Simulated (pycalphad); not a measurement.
## Phase fractions of W-45.1Al (at.%)

Computed with pycalphad from the COST 507 light-alloy database (1999), at 1 atm. No gas phase is included, though pure Al would boil below 3050 K. The data set is of 1999 and partly superseded. Amounts are mole fractions of atoms. Diffusion is slow at the low end, where real alloys seldom reach equilibrium.

```
T (K)  LIQUID  BCC_A2   AL2W   AL4W
-----  ------  ------  -----  -----
3050    0.792   0.208      -      -
2950    0.748   0.252      -      -
2850    0.713   0.287      -      -
2750    0.684   0.316      -      -
2650    0.659   0.341      -      -
2550    0.638   0.362      -      -
2450    0.619   0.381      -      -
2350    0.602   0.398      -      -
2250    0.586   0.414      -      -
2150    0.571   0.429      -      -
2050    0.555   0.445      -      -
1950    0.539   0.461      -      -
1850        -       …      …      -
1750        -   0.395  0.605      -
1650        -   0.409  0.591      -
1550        -   0.542      -  0.458
1450        -   0.527      -  0.473
1350        -   0.515      -  0.485
1250        -   0.505      -  0.495
1150        -   0.496      -  0.504
1050        -   0.487      -  0.513
950         -   0.479      -  0.521
850         -   0.472      -  0.528
750         -       …      -      …
650         -   0.458      -  0.542
550         -   0.452      -  0.548
```

### Question
Some entries are withheld; supply them.

### Answer

- 1850, BCC_A2: 0.385
- 1850, AL2W: 0.615
- 750, BCC_A2: 0.465
- 750, AL4W: 0.535

Database names, with the compositions (at.%) that they take in these runs: AL2W: Al 67 W 33; AL4W: Al 80 W 20. BCC_A2 is bcc.
